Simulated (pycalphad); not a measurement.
All values are pycalphad results on the COST 507 light-alloy database (1999) (1 atm), not direct measurements. The data set is of 1999 and partly superseded.

Problem. How does the equilibrium phase assembly of Al-11.34Zn-7Sn (at.%) change on cooling from 1100 K to 350 K?

Solution. 
| T (K) | phases above | phases below |
|---|---|---|
| 864.2 | liquid | fcc + liquid |
| 522.2 | fcc + liquid | fcc + hcp (Zn) + liquid |
| 470.7 | fcc + hcp (Zn) + liquid | bct (Sn) + fcc + hcp (Zn) |
Changes were sought between steps of 25 K, so a narrower field can be missed.
